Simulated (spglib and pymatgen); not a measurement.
Simulated powder pattern, Fe Kα, λ = 1.93735 Å (kinematic, ideal powder, no thermal factors, no anomalous dispersion; the 14 strongest lines at most, above 1 %, up to 2θ = 90°):

| 2θ (°) | I/Imax (%) |
|---|---|
| 31.21 | 7.8 |
| 39.08 | 84 |
| 40.26 | 7.1 |
| 46.83 | 100 |
| 51.80 | 75 |
| 57.35 | 25 |
| 65.10 | 18 |
| 72.38 | 29 |
| 73.17 | 1.3 |
| 79.39 | 2.2 |
| 81.68 | 21 |
| 83.96 | 39 |
| 86.98 | 26 |

Question: Pick the candidate that matches the pattern.
(A) CeSiRu, P4/nmm, origin choice 1 (No. 129), a = b = 4.2153 Å, c = 6.8985 Å, α = β = γ = 90.00°
(B) Ce(SiRu)2, I4/mmm (No. 139), a = b = 4.1971 Å, c = 9.7002 Å, α = β = γ = 90.00°
(C) CeSi2Ru3, P6/mmm (No. 191), a = b = 5.6298 Å, c = 3.6008 Å, α = β = 90.00°, γ = 120.00°
(D) LaSi3Ru, I4mm (No. 107), a = b = 4.2655 Å, c = 9.9645 Å, α = β = γ = 90.00°

Answer: C, CeSi2Ru3, P6/mmm (No. 191), a = b = 5.6298 Å, c = 3.6008 Å, α = β = 90.00°, γ = 120.00°

Other candidates: Ce(SiRu)2, DFT-relaxed, Materials Project mp-3566; LaSi3Ru, DFT-relaxed, Materials Project mp-1069594; CeSiRu, DFT-relaxed, Materials Project mp-8653.

Structure: Materials Project mp-30043, relaxed with DFT. Worked out with spglib and pymatgen to 0.01 Å.
